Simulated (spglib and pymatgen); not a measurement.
# LiAl2H6ClO6: a form to analyse

Space group P6₃/mcm (No. 193); a = b = 5.160 Å, c = 14.285 Å, α = β = 90.00°, γ = 120.00°

| atom | site | symmetry | x | y | z |
|---|---|---|---|---|---|
| Li | 2b | -3.m | 0.0000 | 0.0000 | 0.0000 |
| Al | 4d | 3.2 | 0.3333 | 0.6667 | 0.0000 |
| H | 12k | ..m | 0.3113 | 0.3113 | 0.1333 |
| Cl | 2a | -62m | 0.0000 | 0.0000 | 0.2500 |
| O | 12k | ..m | 0.3679 | 0.3679 | 0.0678 |

Problem. List the strongest reflections for Cu Kα radiation (λ = 1.54184 Å).

Solution. Simulated powder pattern, Cu Kα, λ = 1.54184 Å (kinematic, ideal powder, no thermal factors, no anomalous dispersion; the 30 strongest lines at most, above 1 %, up to 2θ = 90°):

```
2θ (°)  d (Å)  I/Imax (%)          hkl
------  -----  ----------  -----------
12.39   7.142         100       (0002)
23.48   3.788          67   (1 0 -1 2)
24.93   3.571          11       (0004)
32.08   2.790         1.4   (1 0 -1 4)
34.77   2.580         4.5   (1 1 -2 0)
35.35   2.539         8.0   (1 1 -2 1)
37.79   2.381         2.0       (0006)
39.74   2.268          23   (1 1 -2 3)
40.37   2.234         2.4   (2 0 -2 0)
42.39   2.132         4.4   (2 0 -2 2)
43.05   2.101         6.1   (1 0 -1 6)
43.26   2.091          29   (1 1 -2 4)
47.48   1.915         6.8   (1 1 -2 5)
52.29   1.750         5.5   (1 1 -2 6)
55.94   1.644         7.4   (2 1 -3 2)
56.48   1.629         6.7   (2 0 -2 6)
57.93   1.592         1.1   (2 1 -3 3)
62.34   1.490          12   (3 0 -3 0)
63.35   1.468          14   (1 1 -2 8)
63.84   1.458         4.2   (3 0 -3 2)
68.06   1.378         4.2   (2 1 -3 6)
68.22   1.375         4.2   (3 0 -3 4)
69.03   1.361         1.7  (1 0 -1 10)
76.51   1.245         1.3   (2 2 -4 3)
78.30   1.221         4.3   (3 1 -4 2)
78.90   1.213         4.2   (2 2 -4 4)
79.67   1.204         1.7  (2 0 -2 10)
83.31   1.160         1.2  (1 1 -2 11)
88.61   1.104         1.7   (4 0 -4 2)
89.95   1.091         2.0  (2 1 -3 10)
```

Structure: Materials Project mp-643655, relaxed with DFT. (spglib and pymatgen; tolerance 0.01 Å.)
